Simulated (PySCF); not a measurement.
Species: [Cd(OCH3)2] (charge 0, multiplicity 1).

**Question.** Give the HOMO, coordination number and charge on the central atom (Mulliken) at the level TPSSh-D3(BJ)/def2-TZVP // r2SCAN-D4/def2-SVP run with PySCF.

**Answer.** 
* **HOMO**: -6.35 eV
* **coordination number**: 2
* **charge on the central atom (Mulliken)**: 0.83 e
